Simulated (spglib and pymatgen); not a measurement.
## TmInPd: a form to analyse

Space group P-62m (No. 189); a = 7.654 Å, b = 7.654 Å, c = 3.736 Å, α = 90.00°, β = 90.00°, γ = 120.00°

```json
[
 {"atom": "Tm", "site": "3g", "symmetry": "m2m", "x": "0.4060", "y": "0.4060", "z": "0.5000"},
 {"atom": "In", "site": "3f", "symmetry": "m2m", "x": "0.0000", "y": "0.2626", "z": "0.0000"},
 {"atom": "Pd", "site": "1b", "symmetry": "-62m", "x": "0.0000", "y": "0.0000", "z": "0.5000"},
 {"atom": "Pd", "site": "2c", "symmetry": "-6..", "x": "0.3333", "y": "0.6667", "z": "0.0000"}
]
```

**Question.** Compute the powder pattern for Cu Kα radiation (λ = 1.54184 Å).

**Answer.** Simulated powder pattern, Cu Kα, λ = 1.54184 Å (kinematic, ideal powder, no thermal factors, no anomalous dispersion; the 30 strongest lines at most, above 1 %, up to 2θ = 90°):

```
2θ (°)  d (Å)  I/Imax (%)         hkl
------  -----  ----------  ----------
23.24   3.827         2.7  (1 1 -2 0)
26.90   3.314         7.5  (2 0 -2 0)
33.52   2.673         100  (1 1 -2 1)
35.84   2.505          45  (2 1 -3 0)
36.23   2.479          82  (2 0 -2 1)
40.84   2.210          40  (3 0 -3 0)
43.49   2.081          18  (2 1 -3 1)
47.52   1.914         2.9  (2 2 -4 0)
48.75   1.868          21      (0002)
49.58   1.838          16  (3 1 -4 0)
53.83   1.703         4.8  (2 2 -4 1)
55.72   1.650          17  (3 1 -4 1)
60.92   1.521         2.9  (3 2 -5 0)
61.96   1.498          18  (2 1 -3 2)
64.41   1.447         3.2  (4 1 -5 0)
65.42   1.427          19  (3 0 -3 2)
66.37   1.409          30  (3 2 -5 1)
69.71   1.349         4.0  (4 1 -5 1)
71.11   1.326         4.1  (5 0 -5 0)
72.08   1.310          10  (3 1 -4 2)
74.36   1.276         2.8  (3 3 -6 0)
75.96   1.253         6.6  (4 2 -6 0)
76.20   1.249          11  (5 0 -5 1)
80.71   1.191         2.5  (5 1 -6 0)
80.94   1.188         3.5  (4 2 -6 1)
81.23   1.184         7.8  (1 1 -2 3)
81.64   1.179         2.5  (3 2 -5 2)
82.79   1.166         7.4  (2 0 -2 3)
84.76   1.144         3.0  (4 1 -5 2)
85.63   1.134         5.6  (5 1 -6 1)
```

Structure: Materials Project mp-1078235, relaxed with DFT. (spglib and pymatgen; tolerance 0.01 Å.)
